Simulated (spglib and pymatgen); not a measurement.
# Ta2Pb2O7: a form to analyse

```yaml
crystal:
  lattice:
    - [1.98798, -13.48879, 0.00000]
    - [1.98798, 13.48879, 0.00000]
    - [0.00000, 0.00000, 5.81820]
  atoms:
    - { symbol: Ta, position: [0.83890, 0.16110, 0.74870] }
    - { symbol: Ta, position: [0.16110, 0.83890, 0.24870] }
    - { symbol: Ta, position: [0.94350, 0.05650, 0.25110] }
    - { symbol: Ta, position: [0.05650, 0.94350, 0.75110] }
    - { symbol: Pb, position: [0.71200, 0.28800, 0.75600] }
    - { symbol: Pb, position: [0.28800, 0.71200, 0.25600] }
    - { symbol: Pb, position: [0.55600, 0.44400, 0.27340] }
    - { symbol: Pb, position: [0.44400, 0.55600, 0.77340] }
    - { symbol: O, position: [0.90150, 0.09850, 0.96320] }
    - { symbol: O, position: [0.09850, 0.90150, 0.46320] }
    - { symbol: O, position: [0.99850, 0.00150, 0.46740] }
    - { symbol: O, position: [0.00150, 0.99850, 0.96740] }
    - { symbol: O, position: [0.79240, 0.20760, 0.98560] }
    - { symbol: O, position: [0.20760, 0.79240, 0.48560] }
    - { symbol: O, position: [0.89440, 0.10560, 0.47410] }
    - { symbol: O, position: [0.10560, 0.89440, 0.97410] }
    - { symbol: O, position: [0.78790, 0.21210, 0.52430] }
    - { symbol: O, position: [0.21210, 0.78790, 0.02430] }
    - { symbol: O, position: [0.65090, 0.34910, 0.24150] }
    - { symbol: O, position: [0.34910, 0.65090, 0.74150] }
    - { symbol: O, position: [0.55140, 0.44860, 0.71090] }
    - { symbol: O, position: [0.44860, 0.55140, 0.21090] }
```

Problem. Compute the reciprocal basis b1, b2, b3 (a_i·b_j = 2π δ_ij).

Solution. rows in 1/Å:
```
 1.5803  -0.2329   0.0000
 1.5803   0.2329   0.0000
 0.0000   0.0000   1.0799
```

Zone volume 0.7949 Å⁻³.

Problem. How many irreducible k-points remain of a Γ-centred 12×12×8 mesh, with time reversal?

Solution. 215 of 1152.

Coordinates from mp-755663 of the Materials Project (computed, not measured). By spglib and pymatgen, symprec 0.01 Å.
